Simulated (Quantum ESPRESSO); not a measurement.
# Calculated records

**Magnetic state of CaFe2Si2 from several starts**

Symmetry: I4/mmm, No. 139, tetragonal system. The conventional cell has a = 3.944 Å, b = 3.944 Å, c = 9.887 Å, α = 90.00°, β = 90.00°, γ = 90.00°. Nearest to Ca lie 10 Si at 3.08 to 3.63 Å and 8 Fe at 3.16 Å. Nearest to Fe lie 4 Si at 2.29 Å and 4 Fe at 2.79 Å and 4 Ca at 3.16 Å. Si has 4 Fe at 2.29 Å and 5 Si at 2.62 to 3.63 Å and 5 Ca at 3.08 to 3.63 Å nearest. Farther neighbours are not listed.

```
method                  : PBE; plane waves with GBRV 1.5 PBE potentials, no spin-orbit coupling (and 1 further level or step)
program                 : Quantum ESPRESSO 7.5
settings of one run     : GBRV 1.5 PBE, cutoff 544.23 eV, 10×10×10 k-mesh, 37 bands, Gaussian occupations, smearing width 0.136 eV, collinear spin, SCF threshold 1.00e-8, mesh matched on, starting moments 0 2.8 2.8 0 0 μB
cost                    : 3 runs, 7.7 min in all on 4 MPI ranks of Arm Neoverse V2, shared host (the runs of this entry)
notes                   : The run is spin-polarised, with a total moment of 1.49 μB a cell (absolute 1.85).
lowest state found      : ferromagnetic (from ferro ++)
largest site moment     : 0.794 μB
next state with moments : antiferromagnetic, 20.0 meV a seeded atom higher
state without moments   : 23.5 meV a seeded atom higher
```

At this level spin polarisation gains little. This is the lowest of 3 collinear or spinless starts, no proof of the ground state.

[Logs and program files are shortened in this print: banners, set-up blocks, solver, clock and traceback lines can be left out without a mark of their own.]

[Logs are printed without paths, hosts, clocks, repeated set-up lines and the standing remarks that a program may print on its own settings, such as how far it seeks lower states.]

[Hosts, paths, dates, database ids (printed as entryN), source tags and the programs' standing remarks are cut or masked in the printed files.]

[Where a cell is said to come from a database of computed structures, the database is the Materials Project.]
